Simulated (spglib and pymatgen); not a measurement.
```
Nd2MgSi2
1.0
    7.39200     0.00000     0.00000
    0.00000     7.39200     0.00000
    0.00000     0.00000     4.37415
Nd Mg Si
4 2 4
Cartesian
  5.02782   1.33182   2.18708
  2.36418   6.06018   2.18708
  6.06018   5.02782   2.18708
  1.33182   2.36418   2.18708
  0.00000   0.00000   0.00000
  3.69600   3.69600   0.00000
  0.84616   4.54216   0.00000
  6.54584   2.84984   0.00000
  2.84984   0.84616   0.00000
  4.54216   6.54584   0.00000
```

Question: Give the reciprocal lattice vectors (with 2π) and the volume of the Brillouin zone.

Answer: rows in 1/Å:
```
0.8500  0.0000  0.0000
0.0000  0.8500  0.0000
0.0000  0.0000  1.4364
```

Zone volume 1.038 Å⁻³.

Question: How many irreducible k-points remain of a Γ-centred 6×6×8 mesh, with time reversal?

Answer: 50 of 288.

Coordinates from mp-1205494 of the Materials Project (computed, not measured). Worked out with spglib and pymatgen to 0.01 Å.
